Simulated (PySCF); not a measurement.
Gas-phase reaction: 3 SiH₄ + 3 Si ⇌ 2 c-Si₃H₆

Computed with PySCF and rigid-rotor harmonic-oscillator thermochemistry at 1 bar. † marks an energy on the PBE0/def2-TZVP geometry and frequencies; other levels use their own. MP2 freezes the core. 6-31G* has spherical d functions here. Open shells (unrestricted): Si (multiplicity 3, electronic degeneracy 9); the rest are closed-shell singlets. Spin-orbit splitting is ignored; it lowers the true energy and changes the entropy of Si. B3LYP is the form with VWN-RPA correlation. c-Si₃H₆: computed as isolated molecules; such fragments, hydroxides, amides, oligomers or adducts are transient or little studied in the gas. MP2 isn't extrapolated to the basis-set limit; its ΔH°(298 K) is -822.2 kJ in def2-SVP and -902.3 kJ in def2-TZVPP. The harmonic model lacks anharmonicity and excited electronic states, which grow with temperature; levels with a mode under 35 cm⁻¹ are left out.

```
level               ΔE electronic, kJ  ΔH°(298 K), kJ  ΔS°(298 K), J/K  ΔG°(1200 K), kJ
------------------  -----------------  --------------  ---------------  ---------------
B3LYP/def2-TZVP†                 -865            -863             -505             -281
BLYP/def2-TZVP†                  -845            -843             -505             -262
HF/6-31G*                        -505            -501             -525              107
M06-2X/def2-TZVP†                -936            -934             -505             -353
MP2/def2-TZVPP†                  -904            -902             -505             -321
PBE0/def2-TZVP                   -980            -978             -505             -397
LDA/def2-TZVP†                  -1195           -1193             -505             -612
ωB97M-V/def2-TZVP†               -933            -931             -505             -349
```
ΔH° is lowest at LDA/def2-TZVP† and highest at HF/6-31G*. No reference value is set beside these.
